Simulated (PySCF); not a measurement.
C₁₂H₁₁N, SMILES c1ccc(Cc2ccncc2)cc1, GFN2-xTB optimised geometry.

```
24

C     -0.70    -1.78     0.00
C     -1.38    -0.58     0.00
C     -0.69     0.62     0.00
C      0.70     0.62     0.00
C      1.46     1.93    -0.04
C      1.73     2.27    -1.48
C      2.90     1.86    -2.12
C      3.07     2.16    -3.46
N      2.18     2.82    -4.18
C      1.07     3.21    -3.58
C      0.80     2.96    -2.24
C      1.38    -0.59     0.00
C      0.69    -1.78     0.00
H     -1.24    -2.72     0.00
H     -2.46    -0.57     0.00
H     -1.23     1.55     0.01
H      0.87     2.72     0.42
H      2.41     1.83     0.50
H      3.66     1.32    -1.58
H      3.97     1.86    -3.98
H      0.37     3.75    -4.20
H     -0.13     3.30    -1.80
H      2.46    -0.59     0.00
H      1.23    -2.72     0.00
```

Density from B3LYP/def2-SVP in PySCF at that geometry.

Minimum of the electron density along straight lines between bonded atoms, close to the bond critical point (lines longer than 1.1 times the sum of covalent radii, or with two minima, are not listed):

| bond | length / Å | ρ at the minimum / e bohr⁻³ | ∇²ρ there / e bohr⁻⁵ | position (fraction from the first atom) |
|---|---|---|---|---|
| C1–C2 | 1.384 | 0.315 | -0.82 | 0.50 |
| C2–C3 | 1.384 | 0.315 | -0.82 | 0.50 |
| C3–C4 | 1.388 | 0.312 | -0.80 | 0.50 |
| C4–C5 | 1.509 | 0.252 | -0.59 | 0.50 |
| C5–C6 | 1.504 | 0.255 | -0.60 | 0.49 |
| C6–C7 | 1.390 | 0.312 | -0.80 | 0.50 |
| C7–C8 | 1.385 | 0.316 | -0.82 | 0.50 |
| C8–N9 | 1.322 | 0.353 | -1.04 | 0.35 |
| N9–C10 | 1.322 | 0.353 | -1.04 | 0.65 |
| C6–C11 | 1.390 | 0.312 | -0.80 | 0.50 |
| C10–C11 | 1.385 | 0.316 | -0.82 | 0.50 |
| C4–C12 | 1.389 | 0.312 | -0.80 | 0.50 |
| C1–C13 | 1.384 | 0.314 | -0.82 | 0.50 |
| C12–C13 | 1.383 | 0.315 | -0.82 | 0.50 |
| C1–H14 | 1.080 | 0.284 | -1.08 | 0.63 |
| C2–H15 | 1.080 | 0.284 | -1.08 | 0.63 |
| C3–H16 | 1.081 | 0.283 | -1.07 | 0.63 |
| C5–H17 | 1.091 | 0.278 | -1.02 | 0.62 |
| C5–H18 | 1.091 | 0.278 | -1.02 | 0.62 |
| C7–H19 | 1.080 | 0.283 | -1.07 | 0.63 |
| C8–H20 | 1.082 | 0.288 | -1.12 | 0.64 |
| C10–H21 | 1.082 | 0.288 | -1.12 | 0.64 |
| C11–H22 | 1.080 | 0.283 | -1.07 | 0.63 |
| C12–H23 | 1.081 | 0.283 | -1.07 | 0.63 |
| C13–H24 | 1.080 | 0.284 | -1.08 | 0.63 |
